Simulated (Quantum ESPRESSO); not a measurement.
## PrYMg4: parallel moments in the primitive cell

Does PrYMg4 keep a moment from a parallel start?

Calculated with Quantum ESPRESSO 7.5; PBE with U = 4.8 eV on Pr f (atomic projectors); plane waves with SSSP 1.3 efficiency PBE potentials, no spin-orbit coupling.

**1. Starting point**

It takes space group F-43m (No. 216, cubic). The conventional cell has a = 8.626 Å, b = 8.626 Å, c = 8.626 Å, α = 90.00°, β = 90.00°, γ = 90.00°. Nearest to Pr lie 12 Mg at 3.58 Å and 4 Y at 3.74 Å. Nearest to Y lie 12 Mg at 3.58 Å and 4 Pr at 3.74 Å. Nearest to Mg lie 6 Mg at 3.05 Å and 3 Y at 3.58 Å and 3 Pr at 3.58 Å. Farther neighbours are not listed.

As a file:

```
CELL_PARAMETERS angstrom
0.00000 4.31301 4.31301
4.31301 0.00000 4.31301
4.31301 4.31301 0.00000
ATOMIC_POSITIONS crystal
Pr 0.00000 0.00000 0.00000
Y 0.75000 0.75000 0.75000
Mg 0.37510 0.37510 0.37510
Mg 0.87470 0.37510 0.37510
Mg 0.37510 0.37510 0.87470
Mg 0.37510 0.87470 0.37510
```

The cell comes from Materials Project 2023-11-01, a database of computed structures, and need not be the stable phase.

The settings of this session are cheaper than careful work needs (see the inputs), so it shows what such settings give, not the properties of the crystal.

**2. Run 1, typed as ferro +**

The signs are those of the starting moments on the seeded atoms, the atoms that are given a moment.

ASE passes magmoms on as starting_magnetization. pw.x reads values of 1 or more as Bohr magnetons; where all are smaller, it reads them as fractions of the valence charge.

pw.py

```python
from ase import Atoms
from ase.calculators.espresso import Espresso, EspressoProfile

atoms = Atoms(['Pr', 'Y', 'Mg', 'Mg', 'Mg', 'Mg'],
    cell=[[0.0, 4.31300918, 4.31300918],
         [4.31300918, 0.0, 4.31300918],
         [4.31300918, 4.31300918, 0.0]],
    scaled_positions=[[0.0, 0.0, 0.0],
         [0.75, 0.75, 0.75],
         [0.37510149, 0.37510149, 0.37510149],
         [0.87469554, 0.37510149, 0.37510149],
         [0.37510149, 0.37510149, 0.87469554],
         [0.37510149, 0.87469554, 0.37510149]],
    pbc=True,
    magmoms=[2.0, 0.0, 0.0, 0.0, 0.0, 0.0])
input_data = {
    'control': {'calculation': 'scf', 'prefix': 'pwscf', 'outdir': './tmp', 'disk_io': 'nowf'},
    'system': {'ecutwfc': 50.0, 'nbnd': 26, 'occupations': 'smearing', 'smearing': 'gaussian', 'degauss': 0.01469973, 'nspin': 2},
    'electrons': {'conv_thr': 1.2e-08, 'electron_maxstep': 150, 'mixing_beta': 0.3},
}
atoms.calc = Espresso(
    profile=EspressoProfile(command='mpirun -n 2 pw.x -nk 2', pseudo_dir='pseudo'),
    pseudopotentials={'Mg': 'Mg.pbe-n-kjpaw_psl.0.3.0.UPF', 'Y': 'Y_pbe_v1.uspp.F.UPF', 'Pr': 'Pr.paw.z_13.atompaw.wentzcovitch.v1.2.upf'},
    input_data=input_data,
    kpts=(4, 4, 4),
    koffset=(0, 0, 0),
    additional_cards=['HUBBARD {atomic}', 'U Pr-4f 4.8000'])
energy = atoms.get_potential_energy(force_consistent=True)
print(f'free energy: {energy:.6f} eV')
print('site moments (muB):', atoms.get_magnetic_moments().round(3))
```

espresso.pwi

```
&CONTROL
   calculation      = 'scf'
   outdir           = './tmp'
   prefix           = 'pwscf'
   disk_io          = 'nowf'
   pseudo_dir       = 'pseudo'
/
&SYSTEM
   nbnd             = 26
   ecutwfc          = 50.0
   occupations      = 'smearing'
   degauss          = 0.01469973
   smearing         = 'gaussian'
   nspin            = 2
   starting_magnetization(1) = 2.0
   starting_magnetization(2) = 0.0
   starting_magnetization(3) = 0.0
   ntyp             = 3
   nat              = 6
   ibrav            = 0
/
&ELECTRONS
   electron_maxstep = 150
   conv_thr         = 1.2e-08
   mixing_beta      = 0.3
/
&IONS
/
&CELL
/
&FCP
/
&RISM
/
ATOMIC_SPECIES
Pr  140.90766 Pr.paw.z_13.atompaw.wentzcovitch.v1.2.upf
Y  88.90584 Y_pbe_v1.uspp.F.UPF
Mg  24.305 Mg.pbe-n-kjpaw_psl.0.3.0.UPF

K_POINTS automatic
4 4 4  0 0 0

CELL_PARAMETERS angstrom
0.00000000000000 4.31300918000000 4.31300918000000
4.31300918000000 0.00000000000000 4.31300918000000
4.31300918000000 4.31300918000000 0.00000000000000

ATOMIC_POSITIONS angstrom
Pr  0.0000000000 0.0000000000 0.0000000000  
Y  6.4695137700 6.4695137700 6.4695137700  
Mg  3.2356323396 3.2356323396 3.2356323396  
Mg  3.2356323396 5.3903860635 5.3903860635  
Mg  5.3903860635 5.3903860635 3.2356323396  
Mg  5.3903860635 3.2356323396 5.3903860635  

HUBBARD {atomic}
U Pr-4f 4.8000
```

Launch:

```sh
> OMP_NUM_THREADS=1 python3 pw.py > pw.log
```

The program printed:

```text
AssertionError: ((2, 0), 8)
(pw.x finished, but the reader of ASE stopped at the Hubbard occupations in its output; the numbers below come from pw.x itself.)

--- espresso.pwo ---
Program PWSCF v.7.5 starts

Warning: card &CELL ignored
Warning: card &FCP ignored
Warning: card &RISM ignored

     file Pr.paw.z_13.atompaw.wentzcovitch.v1.2.upf: wavefunction(s)  6S 0P 5D 0D 0F renormalized
     file Mg.pbe-n-kjpaw_psl.0.3.0.UPF: wavefunction(s)  3S renormalized
     Message from routine setup:
     using ibrav=0 with symmetry is DISCOURAGED, use correct ibrav instead

     K-points division:     npool     =       2
     Subspace diagonalization in iterative solution of the eigenvalue problem:

     G-vector sticks info
     --------------------
     sticks:   dense  smooth     PW     G-vecs:    dense   smooth      PW
     Sum        1813    1813    511                51493    51493    7727

     Using Slab Decomposition

     bravais-lattice index     =            0
     lattice parameter (alat)  =      11.5264  a.u.
     unit-cell volume          =    1082.8486 (a.u.)^3
     number of atoms/cell      =            6
     number of atomic types    =            3
     number of electrons       =        32.00
     number of Kohn-Sham states=           26
     kinetic-energy cutoff     =      50.0000  Ry
     charge density cutoff     =     200.0000  Ry
     scf convergence threshold =      1.2E-08
     mixing beta               =       0.3000
     number of iterations used =            8  plain     mixing
     Exchange-correlation= SLA  PW   PBX  PBC
                           (   1   4   3   4   0   0   0)
     Hubbard projectors: atomic
     Hubbard parameters of DFT+U (Dudarev formulation) in eV:
     U(Pr-4f) =  4.8000

     Internal variables: lda_plus_u =T, lda_plus_u_kind = 0

     Internal variables: orbital_resolved =F, hub_pot_fix =F, apply_U = F

     celldm(1)=  11.526415  celldm(2)=   0.000000  celldm(3)=   0.000000
     celldm(4)=   0.000000  celldm(5)=   0.000000  celldm(6)=   0.000000

     crystal axes: (cart. coord. in units of alat)
               a(1) = (   0.000000   0.707107   0.707107 )
               a(2) = (   0.707107   0.000000   0.707107 )
               a(3) = (   0.707107   0.707107   0.000000 )

     reciprocal axes: (cart. coord. in units 2 pi/alat)
               b(1) = ( -0.707107  0.707107  0.707107 )
               b(2) = (  0.707107 -0.707107  0.707107 )
               b(3) = (  0.707107  0.707107 -0.707107 )

     PseudoPot. # 1 for Pr read from file:
     Pr.paw.z_13.atompaw.wentzcovitch.v1.2.upf
     Pseudo is Projector augmented-wave + core cor, Zval = 13.0
     Generated using ATOMPAW code
     Shape of augmentation charge: BESSEL
     Using radial grid of 1103 points,  8 beta functions with:
                l(1) =   0
                l(2) =   0
                l(3) =   1
                l(4) =   1
                l(5) =   2
                l(6) =   2
                l(7) =   3
                l(8) =   3
     Q(r) pseudized with 0 coefficients

     PseudoPot. # 2 for Y  read from file:
     Y_pbe_v1.uspp.F.UPF
     Pseudo is Ultrasoft + core correction, Zval = 11.0
     Generated by new atomic code, or converted to UPF format
     Using radial grid of  885 points,  6 beta functions with:
                l(1) =   0
                l(2) =   0
                l(3) =   1
                l(4) =   1
                l(5) =   2
                l(6) =   2
     Q(r) pseudized with  6 coefficients,  rinner =    1.200   1.200   1.200
                                                       1.200   1.200

     PseudoPot. # 3 for Mg read from file:
     Mg.pbe-n-kjpaw_psl.0.3.0.UPF
     Pseudo is Projector augmented-wave + core cor, Zval =  2.0
     Generated using "atomic" code by A. Dal Corso  v.5.0.99 svn rev. 10869
     Shape of augmentation charge: PSQ
     Using radial grid of 1129 points,  4 beta functions with:
                l(1) =   0
                l(2) =   0
                l(3) =   1
                l(4) =   1
     Q(r) pseudized with 0 coefficients

     atomic species   valence    mass     pseudopotential
     Pr               13.00   140.90766     Pr( 1.00)
     Y                11.00    88.90584     Y ( 1.00)
     Mg                2.00    24.30500     Mg( 1.00)

     Starting magnetic structure
     atomic species   magnetization
     Pr              0.154
     Y               0.000
     Mg              0.000

     24 Sym. Ops. (no inversion) found

   Cartesian axes

     site n.     atom                  positions (alat units)
         1        Pr     tau(   1) = (   0.0000000   0.0000000   0.0000000  )
         2        Y      tau(   2) = (   1.0606602   1.0606602   1.0606602  )
         3        Mg     tau(   3) = (   0.5304736   0.5304736   0.5304736  )
         4        Mg     tau(   4) = (   0.5304736   0.8837400   0.8837400  )
         5        Mg     tau(   5) = (   0.8837400   0.8837400   0.5304736  )
         6        Mg     tau(   6) = (   0.8837400   0.5304736   0.8837400  )

     number of k points=     8  Gaussian smearing, width (Ry)=  0.0147
                       cart. coord. in units 2pi/alat
        k(    1) = (   0.0000000   0.0000000   0.0000000), wk =   0.0156250
        k(    2) = (   0.1767767   0.1767767  -0.1767767), wk =   0.1250000
        k(    3) = (  -0.3535534  -0.3535534   0.3535534), wk =   0.0625000
        k(    4) = (   0.3535534   0.0000000   0.0000000), wk =   0.0937500
        k(    5) = (  -0.1767767  -0.5303301   0.5303301), wk =   0.3750000
        k(    6) = (   0.0000000  -0.3535534   0.3535534), wk =   0.1875000
        k(    7) = (  -0.7071068   0.0000000   0.0000000), wk =   0.0468750
        k(    8) = (  -0.7071068   0.3535534   0.0000000), wk =   0.0937500

     Dense  grid:    51493 G-vectors     FFT dimensions: (  54,  54,  54)

     Check: negative core charge=   -0.000003
     Generating pointlists ...
     new r_m :   0.2419 (alat units)  2.7879 (a.u.) for type    1
     new r_m :   0.2418 (alat units)  2.7875 (a.u.) for type    2
     new r_m :   0.2061 (alat units)  2.3754 (a.u.) for type    3

     Initial potential from superposition of free atoms

     starting charge      31.9844, renormalised to      32.0000

     negative rho (up, down):  2.295E-02 2.298E-02

     STARTING HUBBARD OCCUPATIONS:

     =================== HUBBARD OCCUPATIONS ===================
     ------------------------ ATOM    1 ------------------------
     Tr[ns(  1)] (up, down, total) =   2.00000  0.00000  2.00000
     Atomic magnetic moment for atom   1 =   2.00000
     [... lines left out ...]
     Number of occupied Hubbard levels =    2.0000

     Atomic wfc used for Hubbard projectors are NOT orthogonalized

     Starting wfcs are   61 randomized atomic wfcs
     Checking if some PAW data can be deallocated...

     Self-consistent Calculation

     iteration #  1     ecut=    50.00 Ry     beta= 0.30
     Davidson diagonalization with overlap
     ethr =  1.00E-02,  avg # of iterations =  2.0

     =================== HUBBARD OCCUPATIONS ===================
     ------------------------ ATOM    1 ------------------------
     Tr[ns(  1)] (up, down, total) =   2.74703  0.01869  2.76571
     Atomic magnetic moment for atom   1 =   2.72834
     [... lines left out ...]
     Number of occupied Hubbard levels =    2.7657

     negative rho (up, down):  2.288E-02 2.297E-02

     total energy              =    -729.86879492 Ry
     estimated scf accuracy    <       0.46256376 Ry

     total magnetization       =     3.43 Bohr mag/cell
     absolute magnetization    =     3.43 Bohr mag/cell

     iteration #  2     ecut=    50.00 Ry     beta= 0.30
     Davidson diagonalization with overlap
     ethr =  1.45E-03,  avg # of iterations = 10.4

     negative rho (up, down):  2.282E-02 2.292E-02

     total energy              =    -729.97961197 Ry
     estimated scf accuracy    <       3.74574951 Ry

     total magnetization       =     0.59 Bohr mag/cell
     absolute magnetization    =     0.62 Bohr mag/cell

     iteration #  3     ecut=    50.00 Ry     beta= 0.30
     Davidson diagonalization with overlap
     ethr =  1.45E-03,  avg # of iterations =  3.6

     negative rho (up, down):  2.281E-02 2.293E-02

     total energy              =    -730.04974834 Ry
     estimated scf accuracy    <       0.23280413 Ry

     total magnetization       =     2.43 Bohr mag/cell
     absolute magnetization    =     2.44 Bohr mag/cell

     [... further iterations left out ...]

     iteration # 21     ecut=    50.00 Ry     beta= 0.30
     Davidson diagonalization with overlap
     ethr =  3.01E-10,  avg # of iterations =  3.4

     negative rho (up, down):  2.278E-02 2.301E-02

     total energy              =    -730.23280989 Ry
     estimated scf accuracy    <       0.00000024 Ry

     total magnetization       =     3.16 Bohr mag/cell
     absolute magnetization    =     3.21 Bohr mag/cell

     iteration # 22     ecut=    50.00 Ry     beta= 0.30
     Davidson diagonalization with overlap
     ethr =  3.01E-10,  avg # of iterations =  2.0

     negative rho (up, down):  2.278E-02 2.301E-02

     total energy              =    -730.23280992 Ry
     estimated scf accuracy    <       0.00000013 Ry

     total magnetization       =     3.16 Bohr mag/cell
     absolute magnetization    =     3.21 Bohr mag/cell

     iteration # 23     ecut=    50.00 Ry     beta= 0.30
     Davidson diagonalization with overlap
     ethr =  3.01E-10,  avg # of iterations =  1.5

     negative rho (up, down):  2.278E-02 2.301E-02

     total energy              =    -730.23280994 Ry
     estimated scf accuracy    <       0.00000004 Ry

     total magnetization       =     3.16 Bohr mag/cell
     absolute magnetization    =     3.21 Bohr mag/cell

     iteration # 24     ecut=    50.00 Ry     beta= 0.30
     Davidson diagonalization with overlap
     ethr =  1.16E-10,  avg # of iterations =  2.7

     negative rho (up, down):  2.278E-02 2.301E-02

     Magnetic moment per site  (integrated on atomic sphere of radius R)
     atom   1 (R=0.242)  charge= 11.2741  magn=  2.6368
     atom   2 (R=0.242)  charge=  9.4011  magn=  0.1079
     atom   3 (R=0.206)  charge=  0.9885  magn=  0.0136
     atom   4 (R=0.206)  charge=  0.9885  magn=  0.0136
     atom   5 (R=0.206)  charge=  0.9885  magn=  0.0136
     atom   6 (R=0.206)  charge=  0.9885  magn=  0.0136

     End of self-consistent calculation

     =================== HUBBARD OCCUPATIONS ===================
     ------------------------ ATOM    1 ------------------------
     Tr[ns(  1)] (up, down, total) =   2.57659  0.01195  2.58853
     Atomic magnetic moment for atom   1 =   2.56464
     [... lines left out ...]
     Number of occupied Hubbard levels =    2.5885

     [... lines left out ...]
     the Fermi energy is     6.4665 ev

!    total energy              =    -730.23280995 Ry
     estimated scf accuracy    <          4.2E-10 Ry
     smearing contrib. (-TS)   =      -0.01034931 Ry
     internal energy E=F+TS    =    -730.22246064 Ry

     The total energy is F=E-TS. E is the sum of the following terms:
     one-electron contribution =     -72.14743404 Ry
     hartree contribution      =      48.68043616 Ry
     xc contribution           =     -40.54368110 Ry
     ewald contribution        =    -121.49683059 Ry
     Hubbard energy            =       0.06945360 Ry
     one-center paw contrib.   =    -544.78440465 Ry

     total magnetization       =     3.16 Bohr mag/cell
     absolute magnetization    =     3.21 Bohr mag/cell

     convergence has been achieved in  24 iterations

=------------------------------------------------------------------------------=
   JOB DONE.
=------------------------------------------------------------------------------=
```

Elapsed: 3.4 min, on 2 MPI ranks of Intel Xeon Platinum 8175M at 2.50GHz (Skylake/Cascade Lake), shared host; peak memory 0.85 GiB.

Spin moment in the atom's sphere by atom:

```csv
atom,spin moment in the atom's sphere (μB)
Pr1,2.64
Y2,0.11
Mg3,0.01
Mg4,0.01
Mg5,0.01
Mg6,0.01
```

Numbers from this step:

| Quantity | Value |
| --- | --- |
| smearing term TS | 0.1408 eV |
| magnetization | 3.164 μB |
| absolute magnetization | 3.212 μB |
| final state | ferromagnetic |

(Continued in part 2 of 2.)

[Logs and program files are shortened in this print: banners, set-up blocks, solver, clock and traceback lines can be left out without a mark of their own.]

[Logs are printed without paths, hosts, clocks, repeated set-up lines and the standing remarks that a program may print on its own settings, such as how far it seeks lower states.]

[Hosts, paths, dates, database ids (printed as entryN), source tags and the programs' standing remarks are cut or masked in the printed files.]

[Where a cell is said to come from a database of computed structures, the database is the Materials Project.]
